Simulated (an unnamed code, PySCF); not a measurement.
Species: CH3Si, charge -1, multiplicity 1. It need not be the lowest isomer of its formula. Whether it binds its extra electron was not tested at this geometry. 
Coordinates optimised at B3LYP-D3(BJ)/def2-TZVP (unnamed code):
SMILES: [CH-]=[SiH2]
```xyz
5

C     -1.2522     0.0856    -0.0446
Si     0.4616     0.0157     0.0153
H     -1.7247    -0.9109    -0.0361
H      1.5021    -1.0964     0.0780
H      1.2737     1.2742     0.0118
```
Charge -1, spin multiplicity 1.

Total electronic energies in hartree. Cores are frozen in the correlated levels unless marked. No spin-orbit coupling. No relativistic terms. FCI takes restricted orbitals. CBS marks a two-point X^-3 extrapolation of the correlation energy; Hartree-Fock from the larger set. [CCSD(T)-MP2]/basis is that difference in the basis named.

The Hartree-Fock reference is unstable (checked in the largest basis), which strains HF and MP2. The T1 diagnostic of CCSD in the largest basis is 0.025, which is high, so the coupled-cluster rows are less sure than usual.

| level | program | energy (Eh) |
|---|---|---|
| HF/cc-pV(T+d)Z | unnamed code | -328.43568 |
| HF-D4/def2-TZVPD | PySCF + dftd4 | -328.45024 |
| RI-HF/def2-QZVPPD | unnamed code | -328.44832 |
| PBE-D4/def2-TZVPD | unnamed code + dftd4 | -329.12708 |
| TPSS/def2-TZVPD | PySCF | -329.36351 |
| r2SCAN/def2-TZVPD | unnamed code | -329.27338 |
| r2SCAN-D4/def2-TZVPD | unnamed code + dftd4 | -329.27423 |
| BHLYP/def2-TZVPD | unnamed code | -329.29053 |
| wB97X-V/def2-TZVPD | unnamed code | -329.25857 |
| B2PLYP-D3(BJ)/def2-TZVPD | unnamed code + dftd3 | -329.16729 |
| MP2/aug-cc-pV(D+d)Z | unnamed code | -328.69410 |
| MP2/def2-SVP | unnamed code | -328.52542 |
| MP2/cc-pwCVTZ | unnamed code | -328.74894 |
| MP2/def2-TZVPP | unnamed code | -328.74382 |
| MP2/CBS(def2-TZVPPD,def2-QZVPPD) | unnamed code | -328.7925 |
| SCS-MP2/6-31G | unnamed code | -328.47895 |
| SCS-MP2/cc-pVTZ | unnamed code | -328.74730 |
| CCSD/def2-QZVPPD | unnamed code | -328.79912 |
| CCSD(T)/6-31G | unnamed code | -328.50900 |
| FCI/STO-3G | unnamed code | -324.51136 |
| RI-MP2/CBS(def2-TZVPPD,def2-QZVPPD)+[CCSD(T)-MP2]/def2-SVPD | unnamed code | -328.8361 |
| RI-MP2/CBS(def2-TZVPPD,def2-QZVPPD)+[CCSD(T)-MP2]/def2-TZVPPD | unnamed code | -328.8361 |
| CCSD(T)/CBS(def2-TZVPPD,def2-QZVPPD) | unnamed code | -328.8310 |

Totals of different functionals don't rank their quality; only differences between species are comparable.
